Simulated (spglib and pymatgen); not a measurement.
## LaGaO$_{3}$: one structure

```
CELL_PARAMETERS angstrom
      5.58869     0.00000     0.00000
      0.00000     7.87857     0.00000
      0.00000     0.00000     5.55920
ATOMIC_POSITIONS crystal
  La 0.46653 0.75000 0.49229
  La 0.53347 0.25000 0.50771
  La 0.03347 0.25000 0.99229
  La 0.96653 0.75000 0.00771
  Ga 0.50000 0.50000 0.00000
  Ga 0.00000 0.50000 0.50000
  Ga 0.00000 0.00000 0.50000
  Ga 0.50000 0.00000 0.00000
  O  0.28477 0.45881 0.71621
  O  0.71523 0.54119 0.28379
  O  0.21523 0.54119 0.21621
  O  0.78477 0.45881 0.78379
  O  0.78477 0.04119 0.78379
  O  0.21523 0.95881 0.21621
  O  0.71523 0.95881 0.28379
  O  0.28477 0.04119 0.71621
  O  0.48456 0.25000 0.07663
  O  0.51544 0.75000 0.92337
  O  0.01544 0.75000 0.57663
  O  0.98456 0.25000 0.42337
```

Give it as an XYZ file.


```xyz
20
Lattice="5.5887 0.0000 0.0000 0.0000 7.8786 0.0000 0.0000 0.0000 5.5592" Properties=species:S:1:pos:R:3 pbc="T T T"
La     2.6073     5.9089     2.7367
La     2.9814     1.9696     2.8225
La     0.1871     1.9696     5.5163
La     5.4016     5.9089     0.0429
Ga     2.7943     3.9393     0.0000
Ga     0.0000     3.9393     2.7796
Ga     0.0000     0.0000     2.7796
Ga     2.7943     0.0000     0.0000
O      1.5915     3.6148     3.9816
O      3.9972     4.2638     1.5776
O      1.2029     4.2638     1.2020
O      4.3858     3.6148     4.3572
O      4.3858     0.3245     4.3572
O      1.2029     7.5541     1.2020
O      3.9972     7.5541     1.5776
O      1.5915     0.3245     3.9816
O      2.7081     1.9696     0.4260
O      2.8806     5.9089     5.1332
O      0.0863     5.9089     3.2056
O      5.5024     1.9696     2.3536
```

Structure: Materials Project mp-5837, relaxed with DFT. By spglib and pymatgen, symprec 0.01 Å.
